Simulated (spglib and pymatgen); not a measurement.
Simulated powder pattern, Fe Kα, λ = 1.93735 Å (kinematic, ideal powder, no thermal factors, no anomalous dispersion; the 14 strongest lines at most, above 1 %, up to 2θ = 90°):

```json
[
 {"2θ (°)": "19.50", "I/Imax (%)": "39"},
 {"2θ (°)": "29.35", "I/Imax (%)": "100"},
 {"2θ (°)": "34.11", "I/Imax (%)": "46"},
 {"2θ (°)": "39.59", "I/Imax (%)": "23"},
 {"2θ (°)": "44.28", "I/Imax (%)": "23"},
 {"2θ (°)": "45.60", "I/Imax (%)": "95"},
 {"2θ (°)": "57.05", "I/Imax (%)": "24"},
 {"2θ (°)": "58.16", "I/Imax (%)": "32"},
 {"2θ (°)": "60.89", "I/Imax (%)": "14"},
 {"2θ (°)": "71.82", "I/Imax (%)": "17"},
 {"2θ (°)": "79.42", "I/Imax (%)": "15"},
 {"2θ (°)": "82.45", "I/Imax (%)": "19"},
 {"2θ (°)": "88.40", "I/Imax (%)": "22"},
 {"2θ (°)": "89.34", "I/Imax (%)": "16"}
]
```

Which structure gives this pattern?
(A) MgS, P6₃mc (No. 186), a = b = 4.0346 Å, c = 6.4323 Å, α = β = 90.00°, γ = 120.00°
(B) Mg3Cd, Pmm2 (No. 25), a = 3.2062 Å, b = 5.0284 Å, c = 5.3494 Å, α = β = γ = 90.00°
(C) TmMg3, Pm-3m (No. 221), a = b = c = 4.6081 Å, α = β = γ = 90.00°
(D) TmMg3, P6₃/mmc (No. 194), a = b = 6.6061 Å, c = 5.1403 Å, α = β = 90.00°, γ = 120.00°

D, TmMg3, P6₃/mmc (No. 194), a = b = 6.6061 Å, c = 5.1403 Å, α = β = 90.00°, γ = 120.00°

Other candidates: Mg3Cd, DFT-relaxed, Materials Project mp-1016237; MgS, DFT-relaxed, Materials Project mp-1185942; TmMg3, DFT-relaxed, Materials Project mp-1187579.

Structure: Materials Project mp-971920, relaxed with DFT. Analysis: spglib and pymatgen, 0.01 Å.
